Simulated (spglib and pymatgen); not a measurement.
# Cu₂SnHgSe₄: one structure

```cif
data_Cu4Hg2Se8Sn2
_chemical_formula_sum 'Cu4 Sn2 Hg2 Se8'
_space_group_name_H-M_alt 'I-42m'
_space_group_IT_number 121
_space_group_name_Hall 'I -4 2'
_cell_length_a 5.92959
_cell_length_b 5.92959
_cell_length_c 11.61641
_cell_angle_alpha 90.000
_cell_angle_beta 90.000
_cell_angle_gamma 90.000
loop_
_atom_site_label
_atom_site_type_symbol
_atom_site_symmetry_multiplicity
_atom_site_Wyckoff_symbol
_atom_site_fract_x
_atom_site_fract_y
_atom_site_fract_z
_atom_site_occupancy
Cu1 Cu 4 d 0.00000 0.50000 0.25000 1
Sn1 Sn 2 b 0.00000 0.00000 0.50000 1
Hg1 Hg 2 a 0.00000 0.00000 0.00000 1
Se1 Se 8 i 0.25726 0.25726 0.14262 1
```

Problem. Compute the powder pattern for Ag Kα radiation (λ = 0.560885 Å).

Solution. Simulated powder pattern, Ag Kα, λ = 0.560885 Å (kinematic, ideal powder, no thermal factors, no anomalous dispersion; the 30 strongest lines at most, above 1 %, up to 2θ = 30°):

```tsv
2θ (°)	d (Å)	I/Imax (%)	hkl
5.54	5.808	3.0	(002)
6.09	5.281	4.1	(101)
7.67	4.193	8.4	(110)
9.46	3.400	100	(112)
9.92	3.242	2.5	(103)
10.86	2.965	2.3	(200)
12.19	2.641	11	(202)
12.45	2.585	2.9	(211)
13.49	2.387	6.8	(114)
15.38	2.096	28	(220)
15.54	2.075	51	(204)
16.66	1.936	2.7	(006)
17.20	1.875	2.3	(310)
18.08	1.784	37	(312)
18.36	1.758	16	(116)
20.51	1.575	4.6	(314)
21.81	1.482	10	(400)
22.27	1.452	3.5	(008)
22.74	1.422	4.6	(226)
23.59	1.372	2.7	(118)
23.82	1.359	7.9	(332)
24.03	1.347	14	(316)
25.06	1.293	3.2	(422)
26.89	1.206	20	(424)
27.18	1.194	7.5	(228)
27.57	1.177	2.6	(406)
28.28	1.148	3.0	(318)
28.48	1.140	8.9	(512)
28.66	1.133	4.0	(336)
29.02	1.119	3.2	(1 1 10)
```

Structure: Materials Project mp-16566, relaxed with DFT. Analysis: spglib and pymatgen, 0.01 Å.
